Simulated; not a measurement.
Molecule: C2H2 (charge 0, singlet). 
Geometry from a B3LYP-D3(BJ)/def2-TZVP optimisation:
```
C
C 1 1.2909
H 1 1.0874 2 120.46
H 1 1.0874 3 119.08 2 -180.00
```
Charge 0, spin multiplicity 1.

Quantity: vertical triplet-singlet gap (E(triplet) - E(singlet); each state is the SCF solution reached for its spin; the UHF <S^2> is 2.30 for the triplet (pure: 2.00); for the triplet T1 is 0.051; for the singlet the Hartree-Fock reference is unstable and T1 is 0.017), in kcal/mol. Cores are frozen in the correlated levels unless marked. UHF or UKS for open shells. No spin-orbit coupling. Non-relativistic. CBS marks a two-point X^-3 extrapolation of the correlation energy; Hartree-Fock from the larger set.

CCSD(T)/CBS(def2-TZVPPD,def2-QZVPPD) gives 47.6 kcal/mol.

### Question
Another calculation gave 47.8 kcal/mol. Which level was it?
A) wB97M-V/def2-TZVPD
B) B2PLYP/def2-TZVPD
C) r2SCAN/def2-TZVPD
D) PBE0/def2-TZVPD

### Answer
B, B2PLYP/def2-TZVPD. The others give 52.7 (wB97M-V), 41.9 (PBE0), 37.3 (r2SCAN) kcal/mol.
